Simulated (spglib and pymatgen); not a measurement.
**PrTl(MoO4)2: one structure**

```yaml
crystal:
  lattice:
    - [6.41509, 0.00000, 0.00000]
    - [0.00000, 6.41509, 0.00000]
    - [0.00000, 0.00000, 9.76429]
  atoms:
    - { symbol: Pr, position: [0.50000, 0.50000, 0.50000] }
    - { symbol: Pr, position: [0.00000, 0.00000, 0.00000] }
    - { symbol: Tl, position: [0.50000, 0.50000, 0.00000] }
    - { symbol: Tl, position: [0.00000, 0.00000, 0.50000] }
    - { symbol: Mo, position: [0.00000, 0.50000, 0.75000] }
    - { symbol: Mo, position: [0.50000, 0.00000, 0.75000] }
    - { symbol: Mo, position: [0.00000, 0.50000, 0.25000] }
    - { symbol: Mo, position: [0.50000, 0.00000, 0.25000] }
    - { symbol: O, position: [0.88528, 0.69280, 0.86044] }
    - { symbol: O, position: [0.30720, 0.88528, 0.86044] }
    - { symbol: O, position: [0.11472, 0.30720, 0.86044] }
    - { symbol: O, position: [0.69280, 0.11472, 0.86044] }
    - { symbol: O, position: [0.88528, 0.30720, 0.13956] }
    - { symbol: O, position: [0.30720, 0.11472, 0.13956] }
    - { symbol: O, position: [0.11472, 0.69280, 0.13956] }
    - { symbol: O, position: [0.69280, 0.88528, 0.13956] }
    - { symbol: O, position: [0.61472, 0.80720, 0.63956] }
    - { symbol: O, position: [0.19280, 0.61472, 0.63956] }
    - { symbol: O, position: [0.38528, 0.19280, 0.63956] }
    - { symbol: O, position: [0.80720, 0.38528, 0.63956] }
    - { symbol: O, position: [0.61472, 0.19280, 0.36044] }
    - { symbol: O, position: [0.19280, 0.38528, 0.36044] }
    - { symbol: O, position: [0.38528, 0.80720, 0.36044] }
    - { symbol: O, position: [0.80720, 0.61472, 0.36044] }
```

Problem. Compute the reciprocal basis b1, b2, b3 (a_i·b_j = 2π δ_ij).

Solution. rows in 1/Å:
```
0.9794  0.0000  0.0000
0.0000  0.9794  0.0000
0.0000  0.0000  0.6435
```

Zone volume 0.6173 Å⁻³.

Problem. Reduce the Γ-centred 5×5×4 Monkhorst–Pack mesh by symmetry and time reversal: how many points are left?

Solution. 18 of 100.

Coordinates from mp-17729 of the Materials Project (computed, not measured). Worked out with spglib and pymatgen to 0.01 Å.
